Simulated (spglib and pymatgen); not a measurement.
## Tb7PtI12: a form to analyse

```
CELL_PARAMETERS angstrom
      7.84244     4.52784     3.55575
     -7.84244     4.52784     3.55575
      0.00000    -9.05568     3.55575
ATOMIC_POSITIONS crystal
  Tb 0.89733 0.69395 0.96727
  Tb 0.10267 0.30605 0.03273
  Tb 0.96727 0.89733 0.69395
  Tb 0.03273 0.10267 0.30605
  Tb 0.69395 0.96727 0.89733
  Tb 0.30605 0.03273 0.10267
  Tb 0.50000 0.50000 0.50000
  Pt 0.00000 0.00000 0.00000
  I  0.92507 0.77316 0.31939
  I  0.07493 0.22684 0.68061
  I  0.31939 0.92507 0.77316
  I  0.68061 0.07493 0.22684
  I  0.77316 0.31939 0.92507
  I  0.22684 0.68061 0.07493
  I  0.52812 0.60786 0.84321
  I  0.47188 0.39214 0.15679
  I  0.84321 0.52812 0.60786
  I  0.15679 0.47188 0.39214
  I  0.60786 0.84321 0.52812
  I  0.39214 0.15679 0.47188
```

**Question.** Write the same structure as an XYZ file.

**Answer.** 
```xyz
20
Lattice="7.8424 4.5278 3.5558 -7.8424 4.5278 3.5558 0.0000 -9.0557 3.5558" Properties=species:S:1:pos:R:3 pbc="T T T"
Tb     1.5950    -1.5542     9.0976
Tb    -1.5950     1.5542     1.5697
Tb     0.5485     2.1584     9.0976
Tb    -0.5485    -2.1584     1.5697
Tb    -2.1435    -0.6042     9.0976
Tb     2.1435     0.6042     1.5697
Tb     0.0000     0.0000     5.3336
Pt     7.8424     4.5278     3.5558
I      1.1913     4.7970     7.1742
I     -1.1913    -4.7970     3.4931
I     -4.7500    -1.3668     7.1742
I      4.7500     1.3668     3.4931
I      3.5587    -3.4302     7.1742
I     -3.5587     3.4302     3.4931
I     -0.6254    -2.4923     7.0375
I      0.6254     2.4923     3.6297
I      2.4711     0.7046     7.0375
I     -2.4711    -0.7046     3.6297
I     -1.8457     1.7877     7.0375
I      1.8457    -1.7877     3.6297
```

The structure is the DFT-relaxed one (GGA, GGA+U or r2SCAN) of Materials Project entry mp-1205326. Analysis: spglib and pymatgen, 0.01 Å.
